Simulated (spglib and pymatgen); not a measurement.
Simulated powder pattern, Cu Kα, λ = 1.54184 Å (kinematic, ideal powder, no thermal factors, no anomalous dispersion; the 14 strongest lines at most, above 1 %, up to 2θ = 90°):

```
2θ (°)  I/Imax (%)
------  ----------
14.96           14
30.17           28
30.27           83
35.07          100
50.37           34
50.49           34
59.84           13
59.96           25
60.01           13
62.96           17
74.10           10
82.19           11
84.60           15
84.79           15
```

Question: To which candidate does the pattern belong?
A) SrEu4O5, I4/m (No. 87), a = b = 8.0375 Å, c = 5.0824 Å, α = β = γ = 90.00°
B) Sr2HfO4, I4/mmm (No. 139), a = b = 4.0785 Å, c = 12.7458 Å, α = β = γ = 90.00°
C) SrEuO2, R-3m, hexagonal axes (No. 166), a = b = 3.6149 Å, c = 17.7712 Å, α = β = 90.00°, γ = 120.00°
D) SrEu4Se5, C2/m (No. 12), a = 14.4678 Å, b = 4.3620 Å, c = 10.6826 Å, α = γ = 90.00°, β = 119.49°

Answer: C, SrEuO2, R-3m, hexagonal axes (No. 166), a = b = 3.6149 Å, c = 17.7712 Å, α = β = 90.00°, γ = 120.00°

Other candidates: SrEu4O5, DFT-relaxed, Materials Project mp-769800; SrEu4Se5, DFT-relaxed, Materials Project mp-1218290; Sr2HfO4, DFT-relaxed, Materials Project mp-768305.

Coordinates from mp-755714 of the Materials Project (computed, not measured). Analysis: spglib and pymatgen, 0.01 Å.
